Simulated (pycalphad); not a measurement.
All values are pycalphad results on the COST 507 light-alloy database (1999) (1 atm), not direct measurements. These are 1990s assessments: newer ones move some temperatures and phases. Diffusion is slow at the low end, where real alloys seldom reach equilibrium.

How does the equilibrium phase assembly of Al-51.02Ti (wt.%) change on cooling from 1850 K to 500 K?


```
T (K)     phases above    phases below
------  --------------  --------------
1689.7          liquid   ALTI + liquid
1651.9   ALTI + liquid  AL11TI5 + ALTI
1454.3  AL11TI5 + ALTI    AL2TI + ALTI
```
Changes were sought between steps of 50 K, so a narrower field can be missed.

Database names, with the compositions (at.%) that they take in these runs: ALTI: Al 57-62 Ti 38-43; AL11TI5: Al 68 Ti 32; AL2TI: Al 67 Ti 33.
